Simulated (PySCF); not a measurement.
Gas-phase reaction: NbCl5 + H2O ⇌ NbOCl3 + H2 + 2 Cl

Method: PySCF energies (xtb for GFN2) plus ideal-gas RRHO corrections (1 bar). † marks an energy on the PBE0/def2-TZVP geometry and frequencies; other levels use their own. Open shells (unrestricted): Cl (multiplicity 2); the rest are closed-shell singlets. GFN2 has no spin-polarisation term. Spin-orbit splitting is ignored; it lowers the true energy and changes the entropy of Cl. Nb: scalar-relativistic def2 core potential, no spin-orbit coupling.

PBE0/def2-SVP† gives ΔH°(298 K) = 440 kJ.

What do BLYP/def2-TZVP†, GFN2-xTB, PBE/def2-TZVP† give?

BLYP/def2-TZVP†: 390 kJ; GFN2-xTB: 612 kJ; PBE/def2-TZVP†: 451 kJ. For scale, ΔH°(298 K) is 440 kJ at this level, 437 kJ at ωB97M-V/def2-TZVP†, and runs from 259 to 612 kJ over the 17 levels computed.
